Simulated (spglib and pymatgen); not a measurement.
Space group Fm-3m (No. 225); a = b = c = 12.3370 Å, α = β = γ = 90.00°

```json
[
 {"atom": "Sc", "site": "24e", "symmetry": "4m.m", "x": "0.0000", "y": "0.0000", "z": "0.2142"},
 {"atom": "Al", "site": "32f", "symmetry": ".3m", "x": "0.3788", "y": "0.3788", "z": "0.3788"},
 {"atom": "Al", "site": "32f", "symmetry": ".3m", "x": "0.1634", "y": "0.1634", "z": "0.1634"},
 {"atom": "Os", "site": "4b", "symmetry": "m-3m", "x": "0.5000", "y": "0.5000", "z": "0.5000"},
 {"atom": "Os", "site": "24d", "symmetry": "m.mm", "x": "0.0000", "y": "0.2500", "z": "0.2500"}
]
```

Decompose the zone-centre vibrations into irreducible representations and say which are IR or Raman active.

Point group m-3m, 29 atoms in the primitive cell, 87 modes. Γ = 3A1g + 3Eg + 3T1g + 5T2g + 3A2u + 3Eu + 10T1u + 5T2u. Acoustic: T1u. IR active: 9T1u. Raman active: 3A1g + 3Eg + 5T2g. Silent: 3T1g + 3A2u + 3Eu + 5T2u. (Labels as in phonopy's character tables, standard setting.)

Coordinates from mp-1194206 of the Materials Project (computed, not measured). Analysis: spglib and pymatgen, 0.01 Å.
